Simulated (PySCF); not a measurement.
Gas-phase reaction: O2 + 2 GeH2 ⇌ GeH4 + GeO2

Computed with PySCF and rigid-rotor harmonic-oscillator thermochemistry at 1 bar. † marks an energy on the PBE0/def2-TZVP geometry and frequencies; other levels use their own. CCSD(T) freezes the core. 6-31G* has spherical d functions here. Open shells (unrestricted): O2 (multiplicity 3); the rest are closed-shell singlets. B3LYP is the form with VWN-RPA correlation. Ge: all electrons, no relativistic terms. GeH2, GeO2: computed as isolated molecules; such fragments, hydroxides, amides, oligomers or adducts are transient or little studied in the gas. CCSD(T) isn't extrapolated to the basis-set limit. Warning, large T1 diagnostic: GeO2 (CCSD(T)/def2-SVP†).

```json
[
 {"level": "B3LYP/6-31G*", "ΔH°(298 K), kJ": "-392"},
 {"level": "B3LYP/def2-TZVP†", "ΔH°(298 K), kJ": "-444"},
 {"level": "CCSD(T)/def2-SVP†", "ΔH°(298 K), kJ": "___"},
 {"level": "HF/6-31G*", "ΔH°(298 K), kJ": "___"},
 {"level": "HF/def2-TZVP†", "ΔH°(298 K), kJ": "-312"},
 {"level": "PBE0/def2-TZVP", "ΔH°(298 K), kJ": "-457"},
 {"level": "r2SCAN/def2-TZVP†", "ΔH°(298 K), kJ": "___"}
]
```

Task: Fill in the missing entries.

Result: 
- CCSD(T)/def2-SVP†, ΔH°(298 K), kJ: -448
- HF/6-31G*, ΔH°(298 K), kJ: -264
- r2SCAN/def2-TZVP†, ΔH°(298 K), kJ: -494
